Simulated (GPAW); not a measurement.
Convergence study of the plane-wave cutoff for TiN (I4mm, 2 atoms in the cell)

```
CELL_PARAMETERS angstrom
      0.00000     2.13060     2.13060
      2.13060     0.00000     2.13060
      2.13060     2.13060     0.00000
ATOMIC_POSITIONS crystal
  Ti 0.01173 0.01173 0.98827
  N  0.50000 0.50000 0.50000
```

Method of the run: PBEsol, GPAW PAW datasets PBEsol (made by gpaw-setup) (plane waves; GPAW 25.7.0).

Base settings: mode = pw; ecut = 950 eV; xc = PBEsol; kpts = 5 5 5; mesh shift (steps) = 0 0 0; occupations.name = fermi-dirac; occupations.width = 0.1 eV; nbands = -6; convergence.density = 1e-05 e/electron; symmetry.symmorphic = false.

The second cell is the first with its lattice scaled by 0.98.

The mesh stays at the base's, so the ladder's end is converged at best in this setting alone.

Only quantities that move along the ladder and can be compared are tabulated.

The count of work is k-points × plane waves × bands × iterations; it is no time. 

The starting cell has typed, rounded lattice constants, without a prior relaxation at this level. Its lattice was rescaled by up to half a per cent. One atom was moved a little off its site on purpose. Spin polarisation is off; with an odd number of electrons in the cell that forces a metal, and a magnetic state may lie lower. Without a gap this mesh is coarse (it stands for a supercell whose shortest vector is 15 Å).

```csv
ecut,free energy less the last step's (meV/atom),energy of the compressed cell less the first (meV/atom),pressure (GPa),largest difference of a force vector from the last step's (eV/Å),count of work / last
330 eV,2081.12,14.03,-79.71,0.017,0.10
380 eV,1243.20,-3.51,-60.97,0.001,0.080
430 eV,724.64,18.46,-44.49,0.050,0.082
475 eV,431.92,3.81,-32.76,0.033,0.12
520 eV,270.85,-6.91,-25.42,0.004,0.14
570 eV,153.01,-0.10,-19.58,0.003,0.15
665 eV,50.90,0.06,-13.32,0.001,0.21
760 eV,16.51,-1.46,-10.54,0.004,0.23
855 eV,5.35,-1.02,-9.41,0.002,0.27
950 eV,2.31,-1.21,-9.05,0.002,0.30
1045 eV,1.44,-1.26,-8.94,0.001,0.38
1140 eV,0.98,-1.24,-8.91,0.002,0.43
1280 eV,0.53,-1.24,-8.89,0.001,0.47
1425 eV,0.24,-1.24,-8.90,0.002,0.56
1660 eV,0.05,-1.25,-8.88,0.000,0.62
1900 eV,0.00,-1.25,-8.88,0.000,0.77
2280 eV,0.00,-1.25,-8.88,0.000,1.0
```

Coarsest ecut that holds the pressure within 0.2 GPa of the last step, with all finer ones: 950 eV, at 0.30 of the last step's count of work; the step before is off by 0.53 GPa.

Coarsest ecut that holds the forces within 0.02 eV/Å of the last step, with all finer ones: 520 eV, at 0.14 of the last step's count of work; the step before is off by 0.033 eV/Å.

Coarsest ecut that holds the energy of the compressed cell less the first within 0.5 meV/atom of the last step, with all finer ones: 760 eV, at 0.23 of the last step's count of work; the step before is off by 1.3 meV/atom.

The energy difference between the two cells stays within 1 meV/atom of the last step's from 760 eV on, the total only from 1140 eV on: much of the error is common to both cells and cancels.

Two neighbours can agree and both be off: 570 eV and 665 eV differ by 0.16 meV/atom in the energy of the compressed cell less the first, yet lie about 1.3 meV/atom from the last step.

At the lowest cutoff the pressure lies 70.8 GPa under the last step's, the usual sign of Pulay stress in an incomplete plane-wave basis.
